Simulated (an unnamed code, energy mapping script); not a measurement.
# Ca3Gd: energy mapping under LDA+U (6.6 eV), part 2 of 2

Aim: the exchange couplings of Ca3Gd from the energies of a few collinear orders, and the ordering temperature that they give.

LDA with U = 6.6 eV on Gd f, ortho-atomic projectors; plane waves, U on orthogonalised atomic orbitals unless named otherwise, collinear spin, no spin–orbit coupling.

So far. Step 4 (Parallel start in cell A (8 atoms)): The run ends ferromagnetic.

## 5. Run 2 (compensated +−; cell A, 8 atoms)

This order reverses 6 of the 12 neighbours at 6.04 Å, counted for an average magnetic atom.

input.yaml

```yaml
crystal:
  lattice:
    - [0.0, -4.271880761, -4.271880761]
    - [-4.271880761, 0.0, -4.271880761]
    - [4.271880761, 4.271880761, -8.543761522]
  atoms:
    - { symbol: Gd, position: [0.5, 0.5, 0.5], spin: 7.0 }
    - { symbol: Gd, position: [0.0, 0.0, 0.0], spin: -7.0 }
    - { symbol: Ca, position: [0.75, 0.75, 0.75] }
    - { symbol: Ca, position: [0.25, 0.25, 0.25] }
    - { symbol: Ca, position: [0.125, 0.125, 0.625] }
    - { symbol: Ca, position: [0.625, 0.625, 0.125] }
    - { symbol: Ca, position: [0.375, 0.375, 0.875] }
    - { symbol: Ca, position: [0.875, 0.875, 0.375] }
magnetization:
  spin_polarized: true
kpoints:
  mp_grid: { grid: [8, 8, 8] }
hamiltonian:
  xc: lda
  hubbard:
    sites:
      - { species: Gd, l: f, u_eff: 6.6 }
      - { site: 0, l: f, u_eff: 6.6, starting_ns: [{ spin: up, occupation_matrix: gd1_major }, { spin: down, occupation_matrix: gd1_minor }] }
      - { site: 1, l: f, u_eff: 6.6, starting_ns: [{ spin: up, occupation_matrix: gd1_minor }, { spin: down, occupation_matrix: gd1_major }] }
    projectors: ortho-atomic
    occupation_matrices:
      gd1_major:
        matrix:
          - [0.999, 0.0, 0.0, 0.0, 0.0, 0.0, 0.0]
          - [0.0, 0.999, 0.0, 0.0, 0.0, 0.0, 0.0]
          - [0.0, 0.0, 0.999, 0.0, 0.0, 0.0, 0.0]
          - [0.0, 0.0, 0.0, 0.999, 0.0, 0.0, 0.0]
          - [0.0, 0.0, 0.0, 0.0, 0.999, 0.0, 0.0]
          - [0.0, 0.0, 0.0, 0.0, 0.0, 0.999, 0.0]
          - [0.0, 0.0, 0.0, 0.0, 0.0, 0.0, 0.999]
      gd1_minor:
        matrix:
          - [0.001, 0.0, 0.0, 0.0, 0.0, 0.0, 0.0]
          - [0.0, 0.001, 0.0, 0.0, 0.0, 0.0, 0.0]
          - [0.0, 0.0, 0.001, 0.0, 0.0, 0.0, 0.0]
          - [0.0, 0.0, 0.0, 0.001, 0.0, 0.0, 0.0]
          - [0.0, 0.0, 0.0, 0.0, 0.001, 0.0, 0.0]
          - [0.0, 0.0, 0.0, 0.0, 0.0, 0.001, 0.0]
          - [0.0, 0.0, 0.0, 0.0, 0.0, 0.0, 0.001]
scf:
  occupations: { method: fermi_dirac, width: 0.08 }
output:
  eigenvalues: true
  write_density: true
  write_potential: true
  elf: true
  volumetric_format: npy
```

Launch:

```sh
$ dft run input.yaml --threads 4 --pin off --max-ram 8192MiB --backend cpu --events-out ev --progress --plain --runs-dir out
```

Numbers of over 12 decimals in the logs are rounded to 6 here.

Output:

```text
[...]
Crystal: 8 atoms, lattice volume = 311.830 Å³
Basis set: ecut = 420 eV, 6111 PW (Γ)
Bands: 66, of which v1, the nominal top of the filled ones, is band 48 counted from 1 (47 counted from 0)
Symmetry: 12 space group operations
[...]
k-points: 65 of 512
[...]
Starting moments: Σ|m| = 14 μB on 2 of 8 sites
Starting magnetic order: antiferromagnet; a translation exchanges its spin sublattices: spin-degenerate at every k-point
[...]
the translation (0.5, 0.5, 0.5) carries every atom to within crystal.symmetry.tolerance of an atom of its element with the starting moment reversed, but both spin channels are solved: the dense FFT box has an odd point count along it
[...]
SCF iter  13: F=-28888.002001 eV  HF=-28888.002001 eV  |F-HF|=1.24e-8  |Δ(HF+E_count)|=   2.06e-9  Δρ=6.65e-7 (↑6.65e-7 ↓3.95e-7)  dr2=1.06e-8  dr2_m=4.21e-10  M=-0.000 μB ∫|m|=16.743 μB  ethr=1.15e-11  ⟨swp⟩=1.0  Hψ=25384  notcnv=0
SCF 1 converged in 13 iterations: F = -28888.002001 eV  dr2 = 1.06e-8
[...]
SCF converged after 13 iterations
[...]
Magnetization: -0.0000 μB (48.0000 up, 48.0000 down)
Absolute magnetization: 16.7506 μB (∫|ρ↑−ρ↓|, with the PAW one-centre terms)
[...]
Per-site moments (μB) at R_I (Å): [(7.579076, 1.526067), (-7.579096, 1.526067), (4.1933817715372504e-7, 1.526067), (4.193381775581955e-7, 1.526067), (0.035890, 1.526067), (-0.035890, 1.526067), (-0.035890, 1.526067), (0.035890, 1.526067)]
Free energy (F): -28888.002001 eV
[...]
Internal energy: -28887.764867 eV  (E = F + TS)
E sigma→0 (E₀):  -28887.883434 eV
Entropy (-TS):   -0.237134 eV (-29.642 meV/atom)
Fermi energy:    6.396519 eV
[...]
--- Specified on-site occupations, and those of the state reported ---
  electrons in the specified blocks: 14.0000 specified, 13.9906 found
[...]
--- Band table (eV; the first three rows and the last of 130) ---
  k-point 0 ↑: bands = [... 44 lower, 6.1854, 6.1854, 6.2166, 6.4334, 6.4334, 6.7743, 6.7743, 6.8643, ... 14 higher]
  k-point 1 ↑: bands = [... 44 lower, 6.1822, 6.1939, 6.1939, 6.4290, 6.4290, 6.7550, 6.7550, 6.7775, ... 14 higher]
  k-point 2 ↑: bands = [... 44 lower, 6.0813, 6.2191, 6.2191, 6.4141, 6.4141, 6.6267, 6.7085, 6.7085, ... 14 higher]
  k-point 64 ↓: bands = [... 44 lower, 5.5118, 5.5973, 5.7939, 6.3883, 6.5563, 6.8747, 6.9420, 7.0340, ... 14 higher]
Occupation matrices written to <dir>
```

Run time: 1.8 min. Hardware: 4 threads of Arm Neoverse V1, shared host; peak memory 2.4 GiB.

Spin moment in the sphere by atom:

```
atom  spin moment in the sphere (μB)
 Gd1                            7.58
 Gd2                           -7.58
 Ca3                            0.00
 Ca4                            0.00
 Ca5                            0.04
 Ca6                           -0.04
 Ca7                           -0.04
 Ca8                            0.04
```

The run ends antiferromagnetic, 12.58 meV a magnetic atom below the parallel order of its cell (energies taken at zero occupation width, not the printed F).

Spin density in the ac plane at fractional y = 0.000, with atoms of Gd within 0.2 Å of it.

Values in units of 1e0 e/Å³, 13 rows by 16 columns, each cell a mean:
```
-5.6 -2.8 -0.4 -0.1  0.0  0.0  0.0  0.0  0.0  0.0  0.0  0.0  0.0  0.0 -0.4 -2.8
-0.1 -0.1  0.0  0.0  0.0  0.0  0.0  0.0  0.0  0.0  0.0  0.0  0.0  0.0  0.0  0.0
 0.0  0.0  0.0  0.0  0.0  0.0  0.0  0.0  0.0  0.0  0.0  0.0  0.0  0.0  0.0  0.0
 0.0  0.0  0.0  0.0  0.0  0.0  0.0  0.0  0.0  0.0  0.0  0.0  0.0  0.0  0.0  0.0
 0.0  0.0  0.0  0.0  0.0  0.0  0.0  0.0  0.0  0.0  0.0  0.0  0.0  0.0  0.0  0.0
 0.0  0.0  0.0  0.0  0.0  0.0  0.0  0.0  0.0  0.0  0.0  0.0  0.0  0.0  0.0  0.0
 0.0  0.0  0.0  0.0  0.0  0.0  0.0  0.0  0.0  0.0  0.0  0.0  0.0  0.0  0.0  0.0
 0.0  0.0  0.0  0.0  0.0  0.0  0.0  0.0  0.0  0.0  0.0  0.0  0.0  0.0  0.0  0.0
 0.0  0.0  0.0  0.0  0.0  0.0  0.0  0.0  0.0  0.0  0.0  0.0  0.0  0.0  0.0  0.0
 0.0  0.0  0.0  0.0  0.0  0.0  0.0  0.0  0.0  0.0  0.0  0.0  0.0  0.0  0.0  0.0
 0.0  0.0  0.0  0.0  0.0  0.0  0.0  0.0  0.0  0.0  0.0  0.0  0.0  0.0  0.0  0.0
-0.1 -0.1  0.0  0.0  0.0  0.0  0.0  0.0  0.0  0.0  0.0  0.0  0.0 -0.1 -0.1 -0.2
-8.1 -2.5 -0.2  0.0  0.0  0.0  0.0  0.0  0.0  0.0  0.0  0.0  0.0 -0.1 -1.5 -7.0
```
Columns run along a (6.0 Å), rows up along c (10.5 Å). Atoms in or near the plane, at fractional coordinates: Gd at (0.00, 0.00).

ELF in the ac plane at fractional y = 0.000, with atoms of Gd within 0.2 Å of it. It is the smooth field of the valence electrons, not physical close to the nuclei.

Ten even steps from '0' (0.06) to '9' (0.84), each cell a mean:
```
69841256666521389
98731256555642147
33211455544554212
10113565322345542
21124654100024554
00001343100001442
01220022100000220
05885102210000220
05999401332112330
02688401455445552
20122102566555665
63100014664211346
56543346652000013
25665556630045410
02443334420179971
01321001220059983
01210000021014652
02320000013200000
24541000024542101
24564210135653211
11355543356542111
53124555556421356
98412566666411699
39821366666411696
```
Columns run along a (6.0 Å), rows up along c (10.5 Å). Atoms in or near the plane, at fractional coordinates: Gd at (0.00, 0.00).

## 6. Order 3: parallel, cell B of 8 atoms

The parallel order again, as the reference for this cell.

This run holds the same structure in another cell (c 10.464 → 8.544 Å, α 73.2 → 90.0°, β 73.2 → 90.0°, γ 60.0 → 90.0°).

input.yaml

```yaml
crystal:
  lattice:
    - [0.0, -4.271880761, -4.271880761]
    - [0.0, 4.271880761, -4.271880761]
    - [8.543761522, 0.0, 0.0]
  atoms:
    - { symbol: Gd, position: [0.5, 0.5, 0.5], spin: 7.0 }
    - { symbol: Gd, position: [0.0, 0.0, 0.0], spin: 7.0 }
    - { symbol: Ca, position: [0.5, 0.5, 0.0] }
    - { symbol: Ca, position: [0.0, 0.0, 0.5] }
    - { symbol: Ca, position: [0.0, 0.5, 0.75] }
    - { symbol: Ca, position: [0.5, 0.0, 0.25] }
    - { symbol: Ca, position: [0.0, 0.5, 0.25] }
    - { symbol: Ca, position: [0.5, 0.0, 0.75] }
magnetization:
  spin_polarized: true
kpoints:
  mp_grid: { grid: [7, 7, 5] }
hamiltonian:
  xc: lda
  hubbard:
    sites:
      - { species: Gd, l: f, u_eff: 6.6 }
      - { site: 0, l: f, u_eff: 6.6, starting_ns: [{ spin: up, occupation_matrix: gd1_major }, { spin: down, occupation_matrix: gd1_minor }] }
      - { site: 1, l: f, u_eff: 6.6, starting_ns: [{ spin: up, occupation_matrix: gd1_major }, { spin: down, occupation_matrix: gd1_minor }] }
    projectors: ortho-atomic
    occupation_matrices:
      gd1_major:
        matrix:
          - [0.999, 0.0, 0.0, 0.0, 0.0, 0.0, 0.0]
          - [0.0, 0.999, 0.0, 0.0, 0.0, 0.0, 0.0]
          - [0.0, 0.0, 0.999, 0.0, 0.0, 0.0, 0.0]
          - [0.0, 0.0, 0.0, 0.999, 0.0, 0.0, 0.0]
          - [0.0, 0.0, 0.0, 0.0, 0.999, 0.0, 0.0]
          - [0.0, 0.0, 0.0, 0.0, 0.0, 0.999, 0.0]
          - [0.0, 0.0, 0.0, 0.0, 0.0, 0.0, 0.999]
      gd1_minor:
        matrix:
          - [0.001, 0.0, 0.0, 0.0, 0.0, 0.0, 0.0]
          - [0.0, 0.001, 0.0, 0.0, 0.0, 0.0, 0.0]
          - [0.0, 0.0, 0.001, 0.0, 0.0, 0.0, 0.0]
          - [0.0, 0.0, 0.0, 0.001, 0.0, 0.0, 0.0]
          - [0.0, 0.0, 0.0, 0.0, 0.001, 0.0, 0.0]
          - [0.0, 0.0, 0.0, 0.0, 0.0, 0.001, 0.0]
          - [0.0, 0.0, 0.0, 0.0, 0.0, 0.0, 0.001]
scf:
  occupations: { method: fermi_dirac, width: 0.08 }
output:
  eigenvalues: true
```

Output:

```text
[...]
Crystal: 8 atoms, lattice volume = 311.830 Å³
Basis set: ecut = 420 eV, 6097 PW (Γ)
Bands: 66, of which v1, the nominal top of the filled ones, is band 48 counted from 1 (47 counted from 0)
Symmetry: 32 space group operations
[...]
k-points: 30 of 245
[...]
Starting moments: Σ|m| = 14 μB on 2 of 8 sites
[...]
k-point 0 ↑: bands = [... 44 lower, -2.8547, -2.8545, 2.0583, 4.1049, 4.4942, 4.9947, 5.1023, 5.8342, ... 14 higher]
  k-point 1 ↑: bands = [... 44 lower, -2.8547, -2.8546, 2.1606, 3.5551, 5.0042, 5.0780, 5.2585, 5.8233, ... 14 higher]
  k-point 2 ↑: bands = [... 44 lower, -2.8548, -2.8548, 2.4609, 2.9389, 5.3116, 5.4033, 5.6406, 5.7089, ... 14 higher]
  k-point 29 ↓: bands = [... 44 lower, 7.3077, 7.3155, 7.4748, 7.5714, 7.7115, 7.7622, 7.9022, 7.9566, ... 14 higher]
Occupation matrices written to <dir>
[key lines of the parts left out:]
SCF converged after 12 iterations
Magnetization: 16.6044 μB (56.3022 up, 39.6978 down)
Free energy (F): -28887.976932 eV
Fermi energy:    6.400791 eV
```

Wall time 51 s (4 threads); peak memory 1.5 GiB.

The run ends ferromagnetic. For each magnetic atom its energy differs from the parallel run of the first cell by -0.21 meV, an error that one common reference would have brought in.

## 7. Order 4: compensated +−, cell B of 8 atoms

This order reverses 8 of the 12 neighbours at 6.04 Å, counted for an average magnetic atom.

input.yaml: that of step 6 with these lines changed.

```diff
@@ -7,3 +7,3 @@
     - { symbol: Gd, position: [0.5, 0.5, 0.5], spin: 7.0 }
-    - { symbol: Gd, position: [0.0, 0.0, 0.0], spin: 7.0 }
+    - { symbol: Gd, position: [0.0, 0.0, 0.0], spin: -7.0 }
     - { symbol: Ca, position: [0.5, 0.5, 0.0] }
@@ -24,3 +24,3 @@
       - { site: 0, l: f, u_eff: 6.6, starting_ns: [{ spin: up, occupation_matrix: gd1_major }, { spin: down, occupation_matrix: gd1_minor }] }
-      - { site: 1, l: f, u_eff: 6.6, starting_ns: [{ spin: up, occupation_matrix: gd1_major }, { spin: down, occupation_matrix: gd1_minor }] }
+      - { site: 1, l: f, u_eff: 6.6, starting_ns: [{ spin: up, occupation_matrix: gd1_minor }, { spin: down, occupation_matrix: gd1_major }] }
     projectors: ortho-atomic
```

Output:

```text
[...]
Crystal: 8 atoms, lattice volume = 311.830 Å³
Basis set: ecut = 420 eV, 6097 PW (Γ)
Bands: 66, of which v1, the nominal top of the filled ones, is band 48 counted from 1 (47 counted from 0)
Symmetry: 16 space group operations
[...]
k-points: 30 of 245
[...]
Starting moments: Σ|m| = 14 μB on 2 of 8 sites
[...]
k-point 0 ↑: bands = [... 44 lower, 5.9995, 6.0831, 6.2709, 6.2709, 6.3805, 6.7411, 6.7411, 7.0562, ... 14 higher]
  k-point 1 ↑: bands = [... 44 lower, 6.0522, 6.0798, 6.2387, 6.2989, 6.2989, 6.7011, 6.7011, 6.8311, ... 14 higher]
  k-point 2 ↑: bands = [... 44 lower, 5.9522, 6.0119, 6.1780, 6.3600, 6.3600, 6.3928, 6.6204, 6.6204, ... 14 higher]
  k-point 29 ↓: bands = [... 44 lower, 5.0204, 5.1664, 5.3837, 6.4816, 6.8039, 6.8502, 6.9460, 7.1378, ... 14 higher]
Occupation matrices written to <dir>
[key lines of the parts left out:]
SCF converged after 13 iterations
Magnetization: -0.0000 μB (48.0000 up, 48.0000 down)
Free energy (F): -28888.016140 eV
Fermi energy:    6.403045 eV
```

It took 53 s on 4 threads; peak memory 1.6 GiB.

The run ends antiferromagnetic, 17.86 meV a magnetic atom below the parallel order of its cell (energies taken at zero occupation width, not the printed F).

## 8. Order 5: parallel, cell C of 12 atoms

A new cell needs its own zero of energy.

input.yaml

```yaml
crystal:
  lattice:
    - [0.0, 4.271880761, 4.271880761]
    - [-4.271880761, 0.0, -4.271880761]
    - [-8.543761522, -8.543761522, 8.543761522]
  atoms:
    - { symbol: Gd, position: [0.0, 0.0, 0.0], spin: 7.0 }
    - { symbol: Gd, position: [0.333333333, 0.666666667, 0.666666667], spin: 7.0 }
    - { symbol: Gd, position: [0.666666667, 0.333333333, 0.333333333], spin: 7.0 }
    - { symbol: Ca, position: [0.666666667, 0.333333333, 0.833333333] }
    - { symbol: Ca, position: [0.0, 0.0, 0.5] }
    - { symbol: Ca, position: [0.333333333, 0.666666667, 0.166666667] }
    - { symbol: Ca, position: [0.333333333, 0.666666667, 0.916666667] }
    - { symbol: Ca, position: [0.666666667, 0.333333333, 0.583333333] }
    - { symbol: Ca, position: [0.0, 0.0, 0.25] }
    - { symbol: Ca, position: [0.0, 0.0, 0.75] }
    - { symbol: Ca, position: [0.333333333, 0.666666667, 0.416666667] }
    - { symbol: Ca, position: [0.666666667, 0.333333333, 0.083333333] }
magnetization:
  spin_polarized: true
kpoints:
  mp_grid: { grid: [8, 8, 3] }
hamiltonian:
  xc: lda
  hubbard:
    sites:
      - { species: Gd, l: f, u_eff: 6.6 }
      - { site: 0, l: f, u_eff: 6.6, starting_ns: [{ spin: up, occupation_matrix: gd1_major }, { spin: down, occupation_matrix: gd1_minor }] }
      - { site: 1, l: f, u_eff: 6.6, starting_ns: [{ spin: up, occupation_matrix: gd1_major }, { spin: down, occupation_matrix: gd1_minor }] }
      - { site: 2, l: f, u_eff: 6.6, starting_ns: [{ spin: up, occupation_matrix: gd1_major }, { spin: down, occupation_matrix: gd1_minor }] }
    projectors: ortho-atomic
    occupation_matrices:
      gd1_major:
        matrix:
          - [0.999, 0.0, 0.0, 0.0, 0.0, 0.0, 0.0]
          - [0.0, 0.999, 0.0, 0.0, 0.0, 0.0, 0.0]
          - [0.0, 0.0, 0.999, 0.0, 0.0, 0.0, 0.0]
          - [0.0, 0.0, 0.0, 0.999, 0.0, 0.0, 0.0]
          - [0.0, 0.0, 0.0, 0.0, 0.999, 0.0, 0.0]
          - [0.0, 0.0, 0.0, 0.0, 0.0, 0.999, 0.0]
          - [0.0, 0.0, 0.0, 0.0, 0.0, 0.0, 0.999]
      gd1_minor:
        matrix:
          - [0.001, 0.0, 0.0, 0.0, 0.0, 0.0, 0.0]
          - [0.0, 0.001, 0.0, 0.0, 0.0, 0.0, 0.0]
          - [0.0, 0.0, 0.001, 0.0, 0.0, 0.0, 0.0]
          - [0.0, 0.0, 0.0, 0.001, 0.0, 0.0, 0.0]
          - [0.0, 0.0, 0.0, 0.0, 0.001, 0.0, 0.0]
          - [0.0, 0.0, 0.0, 0.0, 0.0, 0.001, 0.0]
          - [0.0, 0.0, 0.0, 0.0, 0.0, 0.0, 0.001]
scf:
  occupations: { method: fermi_dirac, width: 0.08 }
output:
  eigenvalues: true
```

Output:

```text
[...]
Crystal: 12 atoms, lattice volume = 467.744 Å³
Basis set: ecut = 420 eV, 9127 PW (Γ)
Bands: 99, of which v1, the nominal top of the filled ones, is band 72 counted from 1 (71 counted from 0)
Symmetry: 36 space group operations
[...]
k-points: 25 of 192
[...]
Starting moments: Σ|m| = 21 μB on 3 of 12 sites
[...]
k-point 0 ↑: bands = [... 68 lower, -2.8543, 2.0579, 2.8704, 2.8704, 4.9161, 4.9161, 5.8340, 5.8340, ... 23 higher]
  k-point 1 ↑: bands = [... 68 lower, -2.8542, 2.1526, 2.4300, 3.4255, 4.2140, 5.5717, 5.8587, 5.8587, ... 23 higher]
  k-point 2 ↑: bands = [... 68 lower, -2.8542, 2.1643, 2.9656, 2.9670, 4.9410, 4.9576, 5.7248, 5.7315, ... 23 higher]
  k-point 24 ↓: bands = [... 68 lower, 7.4393, 7.5221, 7.5328, 7.5802, 7.7455, 7.7475, 7.7643, 7.8861, ... 23 higher]
Occupation matrices written to <dir>
[key lines of the parts left out:]
SCF converged after 12 iterations
Magnetization: 24.9208 μB (84.4604 up, 59.5396 down)
Free energy (F): -43331.965599 eV
Fermi energy:    6.401563 eV
```

Wall time 79 s (4 threads); peak memory 2.6 GiB.

The run ends ferromagnetic. For each magnetic atom its energy differs from the parallel run of the first cell by -0.20 meV, an error that one common reference would have brought in.

## 9. Order 6: uncompensated ++−, cell C of 12 atoms

This order reverses 4 of the 12 neighbours at 6.04 Å, counted for an average magnetic atom.

input.yaml: that of step 8 with these lines changed.

```diff
@@ -8,3 +8,3 @@
     - { symbol: Gd, position: [0.333333333, 0.666666667, 0.666666667], spin: 7.0 }
-    - { symbol: Gd, position: [0.666666667, 0.333333333, 0.333333333], spin: 7.0 }
+    - { symbol: Gd, position: [0.666666667, 0.333333333, 0.333333333], spin: -7.0 }
     - { symbol: Ca, position: [0.666666667, 0.333333333, 0.833333333] }
@@ -29,3 +29,3 @@
       - { site: 1, l: f, u_eff: 6.6, starting_ns: [{ spin: up, occupation_matrix: gd1_major }, { spin: down, occupation_matrix: gd1_minor }] }
-      - { site: 2, l: f, u_eff: 6.6, starting_ns: [{ spin: up, occupation_matrix: gd1_major }, { spin: down, occupation_matrix: gd1_minor }] }
+      - { site: 2, l: f, u_eff: 6.6, starting_ns: [{ spin: up, occupation_matrix: gd1_minor }, { spin: down, occupation_matrix: gd1_major }] }
     projectors: ortho-atomic
```

Output:

```text
[...]
Crystal: 12 atoms, lattice volume = 467.744 Å³
Basis set: ecut = 420 eV, 9127 PW (Γ)
Bands: 99, of which v1, the nominal top of the filled ones, is band 72 counted from 1 (71 counted from 0)
Symmetry: 12 space group operations
[...]
k-points: 25 of 192
[...]
Starting moments: Σ|m| = 21 μB on 3 of 12 sites
[...]
k-point 0 ↑: bands = [... 68 lower, 5.8723, 5.9516, 5.9516, 6.1324, 6.1324, 6.1654, 6.3159, 6.3850, ... 23 higher]
  k-point 1 ↑: bands = [... 68 lower, 5.8802, 5.9465, 5.9465, 6.0804, 6.1495, 6.1495, 6.3054, 6.3054, ... 23 higher]
  k-point 2 ↑: bands = [... 68 lower, 5.8029, 5.9146, 5.9529, 6.0138, 6.0846, 6.1033, 6.1647, 6.2726, ... 23 higher]
  k-point 24 ↓: bands = [... 68 lower, 6.6242, 6.6826, 6.8726, 6.9184, 6.9930, 7.1301, 7.1850, 7.2306, ... 23 higher]
Occupation matrices written to <dir>
[key lines of the parts left out:]
SCF converged after 14 iterations
Magnetization: 8.4089 μB (76.2045 up, 67.7955 down)
Free energy (F): -43331.977164 eV
Fermi energy:    6.402936 eV
```

The job ended after 95 s (4 threads; peak memory 2.7 GiB).

The run ends ferrimagnetic, 2.31 meV a magnetic atom below the parallel order of its cell (energies taken at zero occupation width, not the printed F).

## 10. Mapping onto a Heisenberg model

Each energy difference is a sum of couplings weighted by the pairs that the order reverses. A few near shells are fitted to the differences by least squares. Energies are those extrapolated to zero occupation width, not the free energies F.

The orders side by side; each is measured from the parallel order in the same cell and on the same mesh:

```
                      order  atoms  energy (meV a magnetic atom)  moments (μB)  moments kept as typed  opposed neighbours at 6.04 Å
         parallel in cell A      8                          0.00          7.54                    yes                             0
   compensated +− in cell A      8                        -12.58          7.58                    yes                             6
         parallel in cell B      8                          0.00          7.54                    yes                             0
   compensated +− in cell B      8                        -17.86          7.61                    yes                             8
         parallel in cell C     12                          0.00          7.54                    yes                             0
uncompensated ++− in cell C     12                         -2.31  7.55 to 7.56                    yes                             4
```

The Heisenberg fit (each pair counts twice, positive J is ferromagnetic):

```
 pair  distance (Å)  neighbours  J (meV)
Gd–Gd          6.04          12   -0.981
```

Adding the shell at 8.54 Å gives -1.1 and 0.30 meV.

Limits of this fit: it misses the energies by up to 5.5 meV, so no temperature is drawn.

## 11. Results

| Item | Value |
| --- | --- |
| lowest order tried | compensated +− in cell B |
| largest fitted value, Gd–Gd at 6.04 Å | -0.981 meV |

What this shows: Of the orders tried, Ca3Gd prefers the order “compensated +− in cell B” under LDA+U (6.6 eV), with 8 of 12 neighbours at 6.04 Å opposed. The one fitted coupling is the Gd–Gd pair at 6.04 Å, antiferromagnetic at -0.98 meV. The orders also reverse pairs at 8.54, 10.46 and 12.08 Å, which are not fitted, so the fitted values hold their part too. With 3 differences for 1 couplings the fit misses by 5.5 meV at most, which is not small: farther shells, terms beyond the Heisenberg form or the mesh can cause that. In the fitted orders moments change by up to 1.0 % against the parallel run of the same cell, so their size stays put. Every order is gapless on its mesh at this level. In a metal exchange reaches farther, and a short model of fixed moments is less apt.

[Logs and program files are shortened in this print: banners, set-up blocks, solver, clock and traceback lines can be left out without a mark of their own.]

[Logs are printed without paths, hosts, clocks, repeated set-up lines and the standing remarks that a program may print on its own settings, such as how far it seeks lower states.]

[Hosts, paths, dates, database ids (printed as entryN), source tags and the programs' standing remarks are cut or masked in the printed files.]

[Where a cell is said to come from a database of computed structures, the database is the Materials Project.]
